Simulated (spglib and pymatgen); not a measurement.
# YMgCu structure problem

```yaml
crystal:
  lattice:
    - [7.44740, 0.00000, 0.00000]
    - [-3.72370, 6.44964, 0.00000]
    - [0.00000, 0.00000, 3.98565]
  atoms:
    - { symbol: Y, position: [0.00000, 0.58580, 0.00000] }
    - { symbol: Y, position: [0.58580, 0.00000, 0.00000] }
    - { symbol: Y, position: [0.41420, 0.41420, 0.00000] }
    - { symbol: Mg, position: [0.00000, 0.24154, 0.50000] }
    - { symbol: Mg, position: [0.24154, 0.00000, 0.50000] }
    - { symbol: Mg, position: [0.75846, 0.75846, 0.50000] }
    - { symbol: Cu, position: [0.33333, 0.66667, 0.50000] }
    - { symbol: Cu, position: [0.66667, 0.33333, 0.50000] }
    - { symbol: Cu, position: [0.00000, 0.00000, 0.00000] }
```

Write the same structure as an XYZ file.


```xyz
9
Lattice="7.4474 0.0000 0.0000 -3.7237 6.4496 0.0000 0.0000 0.0000 3.9857" Properties=species:S:1:pos:R:3 pbc="T T T"
Y     -2.1813     3.7782     0.0000
Y      4.3627     0.0000     0.0000
Y      1.5424     2.6714     0.0000
Mg    -0.8994     1.5578     1.9928
Mg     1.7988     0.0000     1.9928
Mg     2.8243     4.8918     1.9928
Cu     0.0000     4.2998     1.9928
Cu     3.7237     2.1499     1.9928
Cu     0.0000     0.0000     0.0000
```

Structure: Materials Project mp-13171, relaxed with DFT. Worked out with spglib and pymatgen to 0.01 Å.
